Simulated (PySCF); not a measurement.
Gas-phase reaction: InCH₃ + 2 C₄H₆ (butadiene) = In(CH₃)₃ + 2 C₃H₃ (propargyl)

Computed with PySCF and rigid-rotor harmonic-oscillator thermochemistry at 1 bar. † marks an energy on the PBE0/def2-TZVP geometry and frequencies. MP2 freezes the core. Open shells (unrestricted): C₃H₃ (propargyl) (multiplicity 2); the rest are closed-shell singlets. In: scalar-relativistic def2 core potential, no spin-orbit coupling. InCH₃: computed as isolated molecules; such fragments, hydroxides, amides, oligomers or adducts are transient or little studied in the gas. MP2 isn't extrapolated to the basis-set limit. Warning, spin contamination: C₃H₃ (propargyl) (MP2/def2-SVP†).

ωB97X-V/def2-TZVP† gives ΔH°(298 K) = 380 kJ.

Problem. What do PBE0/def2-SVP†, LDA/def2-TZVP†, MP2/def2-SVP† give?

Solution. PBE0/def2-SVP†: 410 kJ; LDA/def2-TZVP†: 424 kJ; MP2/def2-SVP†: 462 kJ. For scale, ΔH°(298 K) is 380 kJ at this level, 384 kJ at ωB97M-V/def2-TZVP†, and runs from 299 to 462 kJ over the 15 levels computed.
